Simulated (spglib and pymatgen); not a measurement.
**TbSiPd2 in Pnma**

Space group Pnma (No. 62); a = 7.337 Å, b = 6.926 Å, c = 5.539 Å, α = 90.00°, β = 90.00°, γ = 90.00°

```tsv
atom	site	symmetry	x	y	z
Tb	4c	.m.	0.0288	0.2500	0.6431
Si	4c	.m.	0.3768	0.2500	0.3566
Pd	8d	1	0.1769	0.0520	0.0934
```

Problem. Expand the sites to the full conventional cell.

Solution. 16 atoms, in fractional coordinates:

```json
[
 {"atom": "Tb", "x": "0.0288", "y": "0.2500", "z": "0.6431"},
 {"atom": "Tb", "x": "0.4712", "y": "0.7500", "z": "0.1431"},
 {"atom": "Tb", "x": "0.5288", "y": "0.2500", "z": "0.8569"},
 {"atom": "Tb", "x": "0.9712", "y": "0.7500", "z": "0.3569"},
 {"atom": "Si", "x": "0.1232", "y": "0.7500", "z": "0.8566"},
 {"atom": "Si", "x": "0.3768", "y": "0.2500", "z": "0.3566"},
 {"atom": "Si", "x": "0.6232", "y": "0.7500", "z": "0.6434"},
 {"atom": "Si", "x": "0.8768", "y": "0.2500", "z": "0.1434"},
 {"atom": "Pd", "x": "0.1769", "y": "0.0520", "z": "0.0934"},
 {"atom": "Pd", "x": "0.1769", "y": "0.4480", "z": "0.0934"},
 {"atom": "Pd", "x": "0.3231", "y": "0.5520", "z": "0.5934"},
 {"atom": "Pd", "x": "0.3231", "y": "0.9480", "z": "0.5934"},
 {"atom": "Pd", "x": "0.6769", "y": "0.0520", "z": "0.4066"},
 {"atom": "Pd", "x": "0.6769", "y": "0.4480", "z": "0.4066"},
 {"atom": "Pd", "x": "0.8231", "y": "0.5520", "z": "0.9066"},
 {"atom": "Pd", "x": "0.8231", "y": "0.9480", "z": "0.9066"}
]
```

Structure: Materials Project mp-1208310, relaxed with DFT. Analysis: spglib and pymatgen, 0.01 Å.
